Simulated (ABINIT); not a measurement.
Worked example: self-consistent single point of Cs2YTlF6 (P1, 10 atoms in the cell) in ABINIT

Method: LDA (PW92), PAW (JTH v2.0 LDA PAW) (plane waves; ABINIT 10.0.3).

This input was run:

```
# Cs2YTlF6, JTH v2.0 LDA PAW
pp_dirpath "./"
pseudos "Cs.LDA_PW-JTH.xml, Y.LDA_PW-JTH.xml, Tl.LDA_PW-JTH.xml, F.LDA_PW-JTH.xml"
acell 6.8059451953 6.8059451953 6.8059451953 Angstrom
rprim
         0.0000000000    0.7071067812    0.7071067812
         0.7071067812    0.0000000000    0.7071067812
         0.7071067812    0.7071067812    0.0000000000
natom 10
ntypat 4
znucl 55 39 81 9
typat 1 1 2 3 4 4 4 4 4 4
xred
         0.7390380000    0.7631000000    0.7481490000
         0.2349690000    0.2571380000    0.2521980000
         0.9964750000    0.0030770000    0.9961730000
         0.5290060000    0.4945930000    0.5103190000
         0.7647800000    0.2170580000    0.2183160000
         0.2166360000    0.7840270000    0.7731640000
         0.2400240000    0.7699650000    0.2245680000
         0.7848580000    0.2186590000    0.7624590000
         0.2151090000    0.2079050000    0.7978890000
         0.7791070000    0.7844790000    0.2167640000
ecut 24
pawecutdg 48
pawxcdev 0
ixc 7
occopt 7
tsmear 0.00073499
nband 53
kptopt 1
ngkpt 3 3 3
nshiftk 1
shiftk 0 0 0
nstep 50
tolvrs 1.0e-10
prtwf 0
prtden 0
prtvol 1
enunit 1
```

The program printed (abridged):

```
 Symmetries : space group P1 (#  1); Bravais aP (primitive triclinic)

 -outvars: echo values of preprocessed input variables --------
            acell      1.2861372495E+01  1.2861372495E+01  1.2861372495E+01 Bohr
             ecut      2.40000000E+01 Hartree
           enunit           1
              ixc           7
         kptrlatt        3    0    0      0    3    0      0    0    3
          kptrlen      3.85841175E+01
            natom          10
            nband          53
            ngfft          60      60      60
          ngfftdg          90      90      90
             nkpt          14
            nstep          50
             nsym           1
           ntypat           4
           occopt           7
        pawecutdg      4.80000000E+01 Hartree
         pawxcdev           0
            rprim      0.0000000000E+00  7.0710678120E-01  7.0710678120E-01
                       7.0710678120E-01  0.0000000000E+00  7.0710678120E-01
                       7.0710678120E-01  7.0710678120E-01  0.0000000000E+00
          spgroup           1
           tolvrs      1.00000000E-10
           tsmear      7.34990000E-04 Hartree
            typat      1  1  2  3  4  4  4  4  4  4
           useylm           1
             xred      7.3903800000E-01  7.6310000000E-01  7.4814900000E-01
                       2.3496900000E-01  2.5713800000E-01  2.5219800000E-01
                       9.9647500000E-01  3.0770000000E-03  9.9617300000E-01
                       5.2900600000E-01  4.9459300000E-01  5.1031900000E-01
                       7.6478000000E-01  2.1705800000E-01  2.1831600000E-01
                       2.1663600000E-01  7.8402700000E-01  7.7316400000E-01
                       2.4002400000E-01  7.6996500000E-01  2.2456800000E-01
                       7.8485800000E-01  2.1865900000E-01  7.6245900000E-01
                       2.1510900000E-01  2.0790500000E-01  7.9788900000E-01
                       7.7910700000E-01  7.8447900000E-01  2.1676400000E-01
            znucl       55.00000   39.00000   81.00000    9.00000

== DATASET  1 ==================================================================

 Exchange-correlation functional for the present dataset will be:
  LDA: Perdew-Wang 92 LSD fit to Ceperley-Alder data - ixc=7
 Citation for XC functional:
  J.P.Perdew and Y.Wang, PRB 45, 13244 (1992)

 Real(R)+Recip(G) space primitive vectors, cartesian coordinates (Bohr,Bohr^-1):
 R(1)=  0.0000000  9.0943637  9.0943637  G(1)= -0.0549791  0.0549791  0.0549791
 R(2)=  9.0943637  0.0000000  9.0943637  G(2)=  0.0549791 -0.0549791  0.0549791
 R(3)=  9.0943637  9.0943637  0.0000000  G(3)=  0.0549791  0.0549791 -0.0549791
 Unit cell volume ucvol=  1.5043433E+03 bohr^3
 Angles (23,13,12)=  6.00000000E+01  6.00000000E+01  6.00000000E+01 degrees

 Coarse grid specifications (used for wave-functions):

 getcut: wavevector=  0.0000  0.0000  0.0000  ngfft=  60  60  60
         ecut(hartree)=     24.000   => boxcut(ratio)=   2.11540

 Fine grid specifications (used for densities):

 getcut: wavevector=  0.0000  0.0000  0.0000  ngfft=  90  90  90
         ecut(hartree)=     48.000   => boxcut(ratio)=   2.24400

   1.48735357E+04                                ecore*ucvol(ha*bohr**3)

_setup2: Arith. and geom. avg. npw (full set) are    8462.556    8462.494

--- !BeginCycle
solver: {iscf: 17, nstep: 50, nline: 4, wfoptalg: 10, }
tolerances: {tolvrs: 1.00E-10, }
...

     iter   Etot(hartree)      deltaE(h)  residm     nres2
 ETOT  1  -274.44737442274    -2.744E+02 2.315E+00 2.444E+01
 ETOT  2  -278.52546594505    -4.078E+00 1.686E-01 1.618E+02
 ETOT  3  -278.38872270867     1.367E-01 4.443E-02 8.032E+01
 ETOT  4  -278.27810865411     1.106E-01 1.858E-02 4.764E+00
 ETOT  5  -278.29720138973    -1.909E-02 9.785E-03 6.054E+00
 ETOT  6  -278.28944729322     7.754E-03 2.921E-03 5.004E+00
   [... 13 lines left out ...]
 ETOT 20  -278.27993360841     9.248E-11 2.082E-05 2.062E-08
 ETOT 21  -278.27993360840     1.472E-11 3.001E-05 2.073E-09
 ETOT 22  -278.27993360839     7.617E-12 1.990E-05 7.414E-10
 ETOT 23  -278.27993360838     5.912E-12 3.532E-05 2.341E-10
 ETOT 24  -278.27993360838     3.979E-13 2.052E-05 9.972E-11

 At SCF step   24       nres2   =  9.97E-11 < tolvrs=  1.00E-10 =>converged.

 Cartesian components of stress tensor (hartree/bohr^3)
  sigma(1 1)=  6.11134813E-05  sigma(3 2)=  4.07688729E-06
  sigma(2 2)=  1.08095768E-04  sigma(3 1)= -2.93597983E-06
  sigma(3 3)=  7.31782006E-06  sigma(2 1)=  2.64272745E-06

 ----iterations are completed or convergence reached----

 reduced coordinates (array xred) for   10 atoms
       0.739038000000      0.763100000000      0.748149000000
       0.234969000000      0.257138000000      0.252198000000
       0.996475000000      0.003077000000      0.996173000000
       0.529006000000      0.494593000000      0.510319000000
       0.764780000000      0.217058000000      0.218316000000
       0.216636000000      0.784027000000      0.773164000000
       0.240024000000      0.769965000000      0.224568000000
       0.784858000000      0.218659000000      0.762459000000
       0.215109000000      0.207905000000      0.797889000000
       0.779107000000      0.784479000000      0.216764000000
 cartesian forces (eV/Angstrom) at end:
    1      0.06271276056772     0.03457098000151     0.01411254854999
    2     -0.05945525809516     0.08836574985449     0.03942478183677
    3     -0.15875231367047     0.91897301275127    -0.36467116059503
    4     -0.00220121639787    -0.72923624326308    -0.19890895615074
    5      0.65785747356340     0.01743239037643     0.01014173704580
    6     -0.44990724073712     0.04295343854804    -0.01504513489637
    7      0.00531186959181    -0.60415964632307    -0.07697914371062
    8     -0.02911009271570     0.13263255188507     0.02522363050149
    9      0.03991552798473     0.02482040845917     1.39739219895450
   10     -0.06637151009133     0.07364735771018    -0.83069050153579
 frms,max,avg= 4.1931603E-01 1.3973922E+00  -2.874E-04  2.690E-05 -1.730E-05 e/A
 length scales= 12.861372494546 12.861372494546 12.861372494546 bohr
              =  6.805945195300  6.805945195300  6.805945195300 angstroms
 Fermi (or HOMO) energy (eV) =   2.99421   Average Vxc (eV)=  -9.05193
 Eigenvalues (   eV  ) for nkpt=  14  k points:
 kpt#   1, nband= 53, wtk=  0.03704, kpt=  0.0000  0.0000  0.0000 (reduced coord)
 -38.94949  -21.84292  -21.54471  -21.40729  -20.69636  -20.53161  -20.11519  -19.48391
 -19.45055  -18.17909  -17.89116  -17.74425   -8.43506   -8.43111   -8.41743   -8.41101
  -8.40421   -6.50930   -6.50259   -6.49193   -6.26320   -6.24798   -6.24164   -4.65524
  -3.27288   -3.13437   -2.87053   -2.83655   -2.79356   -2.42679   -2.41677   -2.39521
  -2.24958   -2.22171   -2.20457   -2.10732   -2.10302   -1.97963   -1.83832   -1.51395
  -1.49006   -0.55655    5.17486    5.21153    5.42933    5.46403    6.07390    6.11778
   6.81187    6.93675    7.06479    8.73658    8.88329
 prteigrs : prtvol=0 or 1, do not print more k-points.

--- !EnergyTerms
comment             : Components of total free energy in Hartree
kinetic             :  8.36841223384040E+01
hartree             :  9.60680597847855E+01
xc                  : -5.46841810490703E+01
Ewald energy        : -1.79286426299135E+02
psp_core            :  9.88706223196468E+00
local_psp           : -2.82750430407070E+02
spherical_terms     :  4.88018596434675E+01
internal            : -2.78279933756653E+02
'-kT*entropy'       : -2.18892573675408E-18
total_energy        : -2.78279933756653E+02
total_energy_eV     : -7.57238209798767E+03
...

-Cartesian components of stress tensor (GPa)         [Pressure= -1.7312E+00 GPa]
- sigma(1 1)=  1.79802039E+00  sigma(3 2)=  1.19946145E-01
- sigma(2 2)=  3.18028676E+00  sigma(3 1)= -8.63794942E-02
- sigma(3 3)=  2.15297663E-01  sigma(2 1)=  7.77517128E-02

 Calculation completed.
```

The run converged in 24 iterations.

The starting cell comes from a database of computed structures (which also holds hypothetical and non-ambient phases and stackings), without a prior relaxation at this level. Its atoms were displaced at random from the sites of space group no. 225. Forces in this geometry exceed 1 eV/Å.

Cost on one core of a shared machine: roughly 30 min.
